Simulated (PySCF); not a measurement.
Gas-phase reaction: TeF4 + 2 HF → H2Te + 6 F

Computed with PySCF and rigid-rotor harmonic-oscillator thermochemistry at 1 bar. † marks an energy on the PBE0/def2-TZVP geometry and frequencies; other levels use their own. CCSD(T) freezes the core. Open shells (unrestricted): F (multiplicity 2); the rest are closed-shell singlets. Spin-orbit splitting is ignored; it lowers the true energy and changes the entropy of F. Te: scalar-relativistic def2 core potential, no spin-orbit coupling. CCSD(T) isn't extrapolated to the basis-set limit.

M06-2X/def2-TZVP† gives ΔH°(298 K) = 2028 kJ.

**Question.** What do ωB97X-V/def2-TZVP†, CCSD(T)/def2-SVP†, PBE/def2-SVP give?

**Answer.** ωB97X-V/def2-TZVP†: 2007 kJ; CCSD(T)/def2-SVP†: 1711 kJ; PBE/def2-SVP: 2050 kJ. For scale, ΔH°(298 K) is 2028 kJ at this level, 2010 kJ at ωB97M-V/def2-TZVP†, and runs from 1150 to 2546 kJ over the 18 levels computed.
